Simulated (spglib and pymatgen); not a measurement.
A powder of DyCuSeO is tetragonal.

Simulated powder pattern, Cu Kα, λ = 1.54184 Å (kinematic, ideal powder, no thermal factors, no anomalous dispersion; the 18 strongest lines at most, above 1 %, up to 2θ = 90°):

| 2θ (°) | I/Imax (%) |
|---|---|
| 25.05 | 6.2 |
| 30.57 | 5.0 |
| 30.73 | 100 |
| 32.57 | 21 |
| 34.18 | 27 |
| 38.52 | 19 |
| 38.65 | 23 |
| 46.73 | 34 |
| 47.60 | 5.2 |
| 52.13 | 5.8 |
| 53.44 | 28 |
| 56.97 | 35 |
| 62.11 | 9.5 |
| 68.23 | 11 |
| 72.58 | 8.6 |
| 76.67 | 7.3 |
| 78.57 | 4.9 |
| 81.26 | 4.6 |

### Question
Assign Miller indices and find the cell.

### Answer
Centring P, a = b = 3.8880 Å, c = 8.7726 Å, α = β = γ = 90.00°. Lines: 25.05° (101), 30.57° (003), 30.73° (102), 32.57° (110), 34.18° (111), 38.52° (103), 38.65° (112), 46.73° (200), 47.60° (104), 52.13° (005), 53.44° (114), 56.97° (212), 62.11° (213), 68.23° (220), 72.58° (205), 76.67° (302), 78.57° (311), 81.26° (312). The structure behind the pattern has space group P4/nmm, origin choice 1 (No. 129); the lines alone need not fix it.

Structure: Materials Project mp-9304, relaxed with DFT. (spglib and pymatgen; tolerance 0.01 Å.)
